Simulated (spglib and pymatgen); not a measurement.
Ca$_{2}$MgWO$_{6}$: one structure

This cell was written in a non-standard basis with a shifted origin.

```cif
data_Ca4Mg2O12W2
_chemical_formula_sum 'Ca4 Mg2 O12 W2'
_space_group_name_H-M_alt 'P 1'
_space_group_IT_number 1
_cell_length_a 13.43486
_cell_length_b 11.07334
_cell_length_c 9.53097
_cell_angle_alpha 149.397
_cell_angle_beta 19.530
_cell_angle_gamma 144.213
loop_
_space_group_symop_operation_xyz
  'x, y, z'
loop_
_atom_site_label
_atom_site_type_symbol
_atom_site_fract_x
_atom_site_fract_y
_atom_site_fract_z
_atom_site_occupancy
Ca1 Ca 0.48966 0.01702 0.06312 1
Ca2 Ca 0.48966 0.61866 0.16476 1
Ca3 Ca 0.96064 0.51702 0.09712 1
Ca4 Ca 0.96064 0.11866 0.19876 1
Mg1 Mg 0.72515 0.56784 0.13094 1
Mg2 Mg 0.72515 0.06784 0.13094 1
O1 O 0.07661 0.53726 0.48962 1
O2 O 0.55784 0.76314 0.94855 1
O3 O 0.46843 0.35249 0.12078 1
O4 O 0.89246 0.37254 0.31333 1
O5 O 0.89246 0.26314 0.70393 1
O6 O 0.37369 0.59842 0.77226 1
O7 O 0.98187 0.78319 0.14110 1
O8 O 0.37369 0.03726 0.71110 1
O9 O 0.46843 0.28319 0.55148 1
O10 O 0.07661 0.09842 0.55078 1
O11 O 0.98187 0.85249 0.71040 1
O12 O 0.55784 0.87254 0.55795 1
W1 W 0.22515 0.06784 0.13094 1
W2 W 0.22515 0.56784 0.13094 1
```

**Question.** Determine the space group and list the independent atoms.

**Answer.** Monoclinic, point group 2/m, Pearson symbol mP20; the primitive cell holds 20 atoms. Sites, in one of the equivalent choices of origin:

Space group P2₁/c (No. 14); a = 5.475 Å, b = 5.637 Å, c = 9.531 Å, α = γ = 90.00°, β = 124.88°

```tsv
atom	site	symmetry	x	y	z
Ca	4e	1	0.2355	0.0508	0.2475
Mg	2c	-1	0.0000	0.0000	0.5000
W	2b	-1	0.5000	0.5000	0.5000
O	4e	1	0.1673	0.3047	0.4550
O	4e	1	0.7433	0.2847	0.0515
O	4e	1	0.3515	0.4694	0.2593
```

Structure: Materials Project mp-19324, relaxed with DFT. By spglib and pymatgen, symprec 0.01 Å.
